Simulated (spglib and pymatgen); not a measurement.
## ScGeRh in Pnma

```cif
data_Ge4Rh4Sc4
_chemical_formula_sum 'Sc4 Ge4 Rh4'
_space_group_name_H-M_alt 'Pnma'
_space_group_IT_number 62
_space_group_name_Hall '-P 2ac 2n'
_cell_length_a 6.54834
_cell_length_b 4.13038
_cell_length_c 7.40258
_cell_angle_alpha 90.000
_cell_angle_beta 90.000
_cell_angle_gamma 90.000
loop_
_atom_site_label
_atom_site_type_symbol
_atom_site_symmetry_multiplicity
_atom_site_Wyckoff_symbol
_atom_site_fract_x
_atom_site_fract_y
_atom_site_fract_z
_atom_site_occupancy
Sc1 Sc 4 c 0.01227 0.25000 0.30490 1
Ge1 Ge 4 c 0.22129 0.75000 0.11435 1
Rh1 Rh 4 c 0.15611 0.25000 0.93819 1
```

### Question
What layers does a cut along (010) meet, and what is the surface unit cell?

### Answer
Surface mesh 6.548 Å × 7.403 Å, angle 90.0°, area 48.47 Å². The stacking repeats (up to a lateral shift) every 4.130 Å. Layers (atoms within 0.1 Å grouped), per mesh:

```json
[
 {"layer": "1", "height (Å)": "0.00", "atoms": "Ge2 Rh2 Sc2", "gap to next (Å)": "2.07"},
 {"layer": "2", "height (Å)": "2.07", "atoms": "Ge2 Rh2 Sc2", "gap to next (Å)": "2.07"}
]
```

Coordinates from mp-1095247 of the Materials Project (computed, not measured). Analysis: spglib and pymatgen, 0.01 Å.
